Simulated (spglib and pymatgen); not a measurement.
Na$_{2}$BiPCO$_{7}$ in P2₁/m

Space group P2₁/m (No. 11); a = 5.2462 Å, b = 6.8949 Å, c = 9.3407 Å, α = γ = 90.00°, β = 91.22°

```csv
atom,site,symmetry,x,y,z
Na,4f,1,0.2497,0.5122,0.2085
Bi,2e,m,0.7959,0.2500,0.3892
P,2e,m,0.2696,0.2500,0.6038
C,2e,m,0.7486,0.2500,0.0954
O,2e,m,0.2657,0.7500,0.0379
O,2e,m,0.9679,0.2500,0.1672
O,2e,m,0.5475,0.2500,0.1773
O,4f,1,0.1281,0.0715,0.6617
O,2e,m,0.2395,0.2500,0.4363
O,2e,m,0.5515,0.2500,0.6436
```

Q: Expand the sites to the full conventional cell.

A: 24 atoms, in fractional coordinates:

```json
[
 {"atom": "Na", "x": "0.2497", "y": "0.5122", "z": "0.2085"},
 {"atom": "Na", "x": "0.2497", "y": "0.9878", "z": "0.2085"},
 {"atom": "Na", "x": "0.7503", "y": "0.0122", "z": "0.7915"},
 {"atom": "Na", "x": "0.7503", "y": "0.4878", "z": "0.7915"},
 {"atom": "Bi", "x": "0.2041", "y": "0.7500", "z": "0.6108"},
 {"atom": "Bi", "x": "0.7959", "y": "0.2500", "z": "0.3892"},
 {"atom": "P", "x": "0.2696", "y": "0.2500", "z": "0.6038"},
 {"atom": "P", "x": "0.7304", "y": "0.7500", "z": "0.3962"},
 {"atom": "C", "x": "0.2514", "y": "0.7500", "z": "0.9046"},
 {"atom": "C", "x": "0.7486", "y": "0.2500", "z": "0.0954"},
 {"atom": "O", "x": "0.2657", "y": "0.7500", "z": "0.0379"},
 {"atom": "O", "x": "0.7343", "y": "0.2500", "z": "0.9621"},
 {"atom": "O", "x": "0.0321", "y": "0.7500", "z": "0.8328"},
 {"atom": "O", "x": "0.9679", "y": "0.2500", "z": "0.1672"},
 {"atom": "O", "x": "0.4525", "y": "0.7500", "z": "0.8227"},
 {"atom": "O", "x": "0.5475", "y": "0.2500", "z": "0.1773"},
 {"atom": "O", "x": "0.1281", "y": "0.0715", "z": "0.6617"},
 {"atom": "O", "x": "0.1281", "y": "0.4285", "z": "0.6617"},
 {"atom": "O", "x": "0.8719", "y": "0.5715", "z": "0.3383"},
 {"atom": "O", "x": "0.8719", "y": "0.9285", "z": "0.3383"},
 {"atom": "O", "x": "0.2395", "y": "0.2500", "z": "0.4363"},
 {"atom": "O", "x": "0.7605", "y": "0.7500", "z": "0.5637"},
 {"atom": "O", "x": "0.4485", "y": "0.7500", "z": "0.3564"},
 {"atom": "O", "x": "0.5515", "y": "0.2500", "z": "0.6436"}
]
```

Coordinates from mp-768140 of the Materials Project (computed, not measured). Analysis: spglib and pymatgen, 0.01 Å.
